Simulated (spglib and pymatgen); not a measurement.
Here is the system:

```yaml
crystal:
  lattice:
    - [-4.27642, 4.27642, 7.88582]
    - [4.27642, -4.27642, 7.88582]
    - [4.27642, 4.27642, -7.88582]
  atoms:
    - { symbol: Cs, position: [0.25000, 0.25000, 0.00000] }
    - { symbol: Cs, position: [0.75000, 0.75000, 0.00000] }
    - { symbol: Sn, position: [0.18510, 0.68510, 0.87020] }
    - { symbol: Sn, position: [0.81490, 0.31490, 0.12980] }
    - { symbol: Sn, position: [0.68510, 0.81490, 0.50000] }
    - { symbol: Sn, position: [0.31490, 0.18510, 0.50000] }
    - { symbol: Br, position: [0.46565, 0.96565, 0.17852] }
    - { symbol: Br, position: [0.53435, 0.03435, 0.82148] }
    - { symbol: Br, position: [0.96565, 0.78713, 0.50000] }
    - { symbol: Br, position: [0.03435, 0.21287, 0.50000] }
    - { symbol: Br, position: [0.78713, 0.28713, 0.82148] }
    - { symbol: Br, position: [0.21287, 0.71287, 0.17852] }
    - { symbol: Br, position: [0.28713, 0.46565, 0.50000] }
    - { symbol: Br, position: [0.71287, 0.53435, 0.50000] }
    - { symbol: Br, position: [0.50000, 0.50000, 0.00000] }
    - { symbol: Br, position: [0.00000, 0.00000, 0.00000] }
```

**Question.** What is the symmetry of this crystal? Give space group, standard cell and sites.

**Answer.** Tetragonal, point group 4/mmm, Pearson symbol tI32; the primitive cell holds 16 atoms. Sites, in one of the equivalent choices of origin:

Space group I4/mcm (No. 140); a = b = 8.553 Å, c = 15.772 Å, α = β = γ = 90.00°

```tsv
atom	site	symmetry	x	y	z
Cs	4a	422	0.0000	0.0000	0.2500
Sn	8h	m.2m	0.1851	0.3149	0.0000
Br	16l	..m	0.3393	0.1607	0.1264
Br	4c	4/m..	0.0000	0.0000	0.0000
```

Coordinates from mp-23467 of the Materials Project (computed, not measured). Worked out with spglib and pymatgen to 0.01 Å.
